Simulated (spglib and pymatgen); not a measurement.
Space group Immm (No. 71); a = 4.1510 Å, b = 5.3402 Å, c = 8.2053 Å, α = β = γ = 90.00°

```tsv
atom	site	symmetry	x	y	z
Ho	4j	mm2	0.0000	0.5000	0.2028
Al	2a	mmm	0.0000	0.0000	0.0000
Ni	4h	m2m	0.0000	0.2330	0.5000
```

Generate every atomic position in the conventional cell.

10 atoms, in fractional coordinates:

```
atom       x       y       z
----  ------  ------  ------
Ho    0.0000  0.5000  0.2028
Ho    0.0000  0.5000  0.7972
Ho    0.5000  0.0000  0.2972
Ho    0.5000  0.0000  0.7028
Al    0.0000  0.0000  0.0000
Al    0.5000  0.5000  0.5000
Ni    0.0000  0.2330  0.5000
Ni    0.0000  0.7670  0.5000
Ni    0.5000  0.2670  0.0000
Ni    0.5000  0.7330  0.0000
```

The structure is the DFT-relaxed one (GGA, GGA+U or r2SCAN) of Materials Project entry mp-1069801. By spglib and pymatgen, symprec 0.01 Å.
